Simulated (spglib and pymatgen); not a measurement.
**Na₄Y₂(IrO₄)₃ structure problem**

Data:

```cif
data_Ir3Na4O12Y2
_chemical_formula_sum 'Na4 Y2 Ir3 O12'
_space_group_name_H-M_alt 'P 1'
_space_group_IT_number 1
_cell_length_a 9.48034
_cell_length_b 9.48034
_cell_length_c 3.20892
_cell_angle_alpha 90.000
_cell_angle_beta 90.000
_cell_angle_gamma 120.000
loop_
_space_group_symop_operation_xyz
  'x, y, z'
loop_
_atom_site_label
_atom_site_type_symbol
_atom_site_fract_x
_atom_site_fract_y
_atom_site_fract_z
_atom_site_occupancy
Na1 Na 0.00000 0.00000 0.00000 1
Na2 Na 0.69857 0.00000 0.50000 1
Na3 Na 0.30143 0.30143 0.50000 1
Na4 Na 0.00000 0.69857 0.50000 1
Y1 Y 0.33333 0.66667 0.50000 1
Y2 Y 0.66667 0.33333 0.50000 1
Ir1 Ir 0.33021 0.00000 0.00000 1
Ir2 Ir 0.66979 0.66979 0.00000 1
Ir3 Ir 0.00000 0.33021 0.00000 1
O1 O 0.19689 0.00000 0.50000 1
O2 O 0.80311 0.80311 0.50000 1
O3 O 0.00000 0.19689 0.50000 1
O4 O 0.45646 0.00000 0.50000 1
O5 O 0.54354 0.54354 0.50000 1
O6 O 0.00000 0.45646 0.50000 1
O7 O 0.24301 0.45991 0.00000 1
O8 O 0.21690 0.75699 0.00000 1
O9 O 0.54009 0.78310 0.00000 1
O10 O 0.45991 0.24301 0.00000 1
O11 O 0.75699 0.21690 0.00000 1
O12 O 0.78310 0.54009 0.00000 1
```

Reduce this cell to its standard setting and name the space group.

Hexagonal, point group -6m2, Pearson symbol hP21; the primitive cell holds 21 atoms. Sites, in one of the equivalent choices of origin:

Space group P-62m (No. 189); a = b = 9.480 Å, c = 3.209 Å, α = β = 90.00°, γ = 120.00°

| atom | site | symmetry | x | y | z |
|---|---|---|---|---|---|
| Na | 1a | -62m | 0.0000 | 0.0000 | 0.0000 |
| Na | 3g | m2m | 0.3014 | 0.3014 | 0.5000 |
| Y | 2d | -6.. | 0.3333 | 0.6667 | 0.5000 |
| Ir | 3f | m2m | 0.0000 | 0.3302 | 0.0000 |
| O | 3g | m2m | 0.8031 | 0.8031 | 0.5000 |
| O | 3g | m2m | 0.5435 | 0.5435 | 0.5000 |
| O | 6j | m.. | 0.2430 | 0.4599 | 0.0000 |

Coordinates from mp-1210185 of the Materials Project (computed, not measured). (spglib and pymatgen; tolerance 0.01 Å.)
